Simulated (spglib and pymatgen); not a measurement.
Space group Pnma (No. 62); a = 5.7684 Å, b = 10.3366 Å, c = 7.0332 Å, α = 90.00°, β = 90.00°, γ = 90.00°

```csv
atom,site,symmetry,x,y,z
K,8d,1,0.2341,0.0876,0.8872
Sn,4c,.m.,0.2699,0.2500,0.3405
O,8d,1,0.0088,0.1203,0.2744
O,4c,.m.,0.1562,0.7500,0.1090
```

All Sn atoms are moved by 0.15 Å along [001], the rest is kept.

Question: Which space group has the crystal after this change?

Answer: Orthorhombic, point group mm2 (order 4, from 8), Pearson symbol oP24. Sites in one of the equivalent settings:

Space group Pmn2₁ (No. 31); a = 10.3366 Å, b = 5.7684 Å, c = 7.0332 Å, α = β = γ = 90.00°

| atom | site | symmetry | x | y | z |
|---|---|---|---|---|---|
| K | 4b | 1 | 0.3376 | 0.5159 | 0.1128 |
| K | 4b | 1 | 0.3376 | 0.0159 | 0.3872 |
| Sn | 2a | m.. | 0.0000 | 0.0199 | 0.3192 |
| Sn | 2a | m.. | 0.0000 | 0.5199 | 0.1381 |
| O | 4b | 1 | 0.1297 | 0.7588 | 0.2744 |
| O | 4b | 1 | 0.1297 | 0.2588 | 0.2256 |
| O | 2a | m.. | 0.5000 | 0.4062 | 0.3910 |
| O | 2a | m.. | 0.0000 | 0.0938 | 0.6090 |

Coordinates from mp-17730 of the Materials Project (computed, not measured). Analysis: spglib and pymatgen, 0.01 Å.
